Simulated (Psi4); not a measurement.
pentachlorodisilane (HCl₅Si₂), singlet, at a GFN2-xTB geometry; HF/STO-3G in Psi4.

The Psi4 input:
```
memory 2 GB

molecule {
0 1
  Cl    1.89046147   -1.95679434    0.61530951
  Si    1.41286310   -0.23583106   -0.30689028
  Cl    2.41863119    1.27150779    0.56293635
  Si   -0.88879953    0.14194200   -0.21109408
  Cl   -1.62786709    0.25563369    1.66827887
  Cl   -1.34886418    1.87407233   -1.15443683
  Cl   -1.87448790   -1.34741894   -1.16619750
  H     1.87926045   -0.33456197   -1.68835575
}

set basis sto-3g
set level_shift 0.3

energy('scf')
print_variables()
```

Task: What does Psi4 print? Leave out banner, timings and long lists.

Result: 
```
   => Loading Basis Set <=

    Name: STO-3G
    Role: ORBITAL
    Keyword: BASIS

         ---------------------------------------------------------
                                   SCF
               by Justin Turney, Rob Parrish, Andy Simmonett
                          and Daniel G. A. Smith
                              RHF Reference
         ---------------------------------------------------------

  ==> Geometry <==

    Molecular point group: c1
    Full point group: C1

    Geometry (in Angstrom), charge = 0, multiplicity = 1:

       Center              X                  Y                   Z               Mass
    ------------   -----------------  -----------------  -----------------  -----------------
         CL           1.900823104074    -1.958641100176     0.605833452846    34.968852682000
         SI           1.423224734074    -0.237677820176    -0.316366337154    27.976926534650
         CL           2.428992824074     1.269661029824     0.553460292846    34.968852682000
         SI          -0.878437895926     0.140095239824    -0.220570137154    27.976926534650
         CL          -1.617505455926     0.253786929824     1.658802812846    34.968852682000
         CL          -1.338502545926     1.872225569824    -1.163912887154    34.968852682000
         CL          -1.864126265926    -1.349265700176    -1.175673557154    34.968852682000
         H            1.889622084074    -0.336408730176    -1.697831807154     1.007825032230

  Running in c1 symmetry.

  Rotational constants: A =      0.02962  B =      0.01831  C =      0.01535 [cm^-1]
  Rotational constants: A =    888.01732  B =    549.00632  C =    460.14999 [MHz]
  Nuclear repulsion =  940.553769206576249

  Charge       = 0
  Multiplicity = 1
  Electrons    = 114
  Nalpha       = 57
  Nbeta        = 57

  ==> Algorithm <==

  SCF Algorithm Type is DF.
  DIIS enabled.
  MOM disabled.
  Fractional occupation disabled.
  Guess Type is SAD.
  Energy threshold   = 1.00e-06
  Density threshold  = 1.00e-06
  Integral threshold = 1.00e-12

  ==> Primary Basis <==

  Basis Set: STO-3G
    Blend: STO-3G
    Number of shells: 36
    Number of basis functions: 64
    Number of Cartesian functions: 64
    Spherical Harmonics?: true
    Max angular momentum: 1

   => Loading Basis Set <=

    Name: (STO-3G AUX)
    Role: JKFIT
    Keyword: DF_BASIS_SCF

  ==> Integral Setup <==

  SCF_SUBTYPE=INCORE selected. In-core MEM_DF algorithm will be used.
  Using in-core AOs.

[...]
     A         64      64
   -------------------------
    Total      64      64
   -------------------------

  ==> Iterations <==

                           Total Energy        Delta E     RMS |[F,P]|

   @DF-RHF iter SAD: -2842.72715550457951   -2.84273e+03   0.00000e+00
   @DF-RHF iter   1: -2844.76424132733837   -2.03709e+00   6.86330e-03 ADIIS/DIIS
   @DF-RHF iter   2: -2844.96025639237450   -1.96015e-01   1.77375e-03 ADIIS/DIIS
   @DF-RHF iter   3: -2844.97063346176492   -1.03771e-02   2.21845e-04 ADIIS/DIIS
   @DF-RHF iter   4: -2844.97097852185289   -3.45060e-04   3.22831e-05 DIIS
   @DF-RHF iter   5: -2844.97098569289028   -7.17104e-06   5.63299e-06 DIIS
   @DF-RHF iter   6: -2844.97098590415862   -2.11268e-07   9.23241e-07 DIIS
  Energy and wave function converged.

  ==> Post-Iterations <==

    Orbital Energies [Eh]
    ---------------------

    Doubly Occupied:

[...]
    Virtual:

[...]
      64A      0.476383

    Final Occupation by Irrep:
              A
    DOCC [    57 ]
    NA   [    57 ]
    NB   [    57 ]

  @DF-RHF Final Energy: -2844.97098590415862

   => Energetics <=

    Nuclear Repulsion Energy =            940.5537692065762485
    One-Electron Energy =               -5819.2357220639660227
    Two-Electron Energy =                2033.7109669532308089
    Total Energy =                      -2844.9709859041586242

Computation Completed

Properties will be evaluated at   0.000000,   0.000000,   0.000000 [a0]

Properties computed using the SCF density matrix

 Multipole Moments:

 ------------------------------------------------------------------------------------
     Multipole            Electronic (a.u.)      Nuclear  (a.u.)        Total (a.u.)
 ------------------------------------------------------------------------------------

 L = 1.  Multiply by 2.5417464519 to convert [e a0] to [Debye]
 Dipole X            :         -1.7812751            2.2321937            0.4509186
 Dipole Y            :          0.3123281           -0.3978449           -0.0855168
 Dipole Z            :          1.2781058           -2.0414154           -0.7633096
 Magnitude           :                                                    0.8906639

 ------------------------------------------------------------------------------------

  Variable Map:
  ----------------------------------------------------------------------------
[...]
  Array Variable Map:
  ----------------------------------------------------------------------------
[...]
[...]
```
